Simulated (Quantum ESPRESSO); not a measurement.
Field gradients of Tl2SiF6 from PBE PAW (JTH datasets; density from pw.x of a modified build of Quantum ESPRESSO, gradients reconstructed from it by a script). The input of pw.x:

```
&CONTROL
  calculation = 'scf'
  prefix = 'x'
  pseudo_dir = './pseudo'
  outdir = './out'
  tprnfor = .true.
/
&SYSTEM
  ibrav = 0
  nat = 9
  ntyp = 3
  ecutwfc = 45
  ecutrho = 180
  occupations = 'fixed'
  nbnd = 40
/
&ELECTRONS
  conv_thr = 1e-11
/
ATOMIC_SPECIES
Tl 204.380 Tl.GGA_PBE-JTH.UPF
Si 28.085 Si.GGA_PBE-JTH.UPF
F 18.998 F.GGA_PBE-JTH.UPF
CELL_PARAMETERS angstrom
    0.000000000000     4.195695000000     4.195695000000
    4.195695000000     0.000000000000     4.195695000000
    4.195695000000     4.195695000000     0.000000000000
ATOMIC_POSITIONS crystal
Tl     0.250000000000     0.250000000000     0.250000000000
Tl     0.750000000000     0.750000000000     0.750000000000
Si     0.000000000000     0.000000000000     0.000000000000
F      0.797040000000     0.797040000000     0.202960000000
F      0.202960000000     0.202960000000     0.797040000000
F      0.202960000000     0.797040000000     0.797040000000
F      0.797040000000     0.202960000000     0.202960000000
F      0.797040000000     0.202960000000     0.797040000000
F      0.202960000000     0.797040000000     0.202960000000
K_POINTS automatic
5 5 5 0 0 0
```
The geometry is a computed Materials Project entry, not a measured one. It is Tl2SiF6 in Fm-3m; whether this form has been observed was not checked. Stability against distortions was not tested. Forces on the atoms reach 0.25 eV/Å at this level.

Vzz is the sum of three terms, each taken along its main axis: the smooth valence density, the ions (nucleus and frozen core) with the augmentation charges of all other spheres, and the all-electron minus smooth density in the atom's own sphere. The split hangs on the datasets.  Cores are frozen. Against all-electron runs on small test molecules, this scheme's |Vzz| missed by −6 to +4 % (−29 % in KF) on F.

| site | smooth valence density | ions and other spheres | own sphere | Vzz (a.u.) |
|---|---|---|---|---|
| F (atoms 4, 5, 6, 7, 8, 9) | -0.104 | 0.298 | ? | ? |

Task: Complete the blanks.

Result: 
- F (atoms 4, 5, 6, 7, 8, 9), own sphere: 0.908
- F (atoms 4, 5, 6, 7, 8, 9), Vzz (a.u.): 1.102
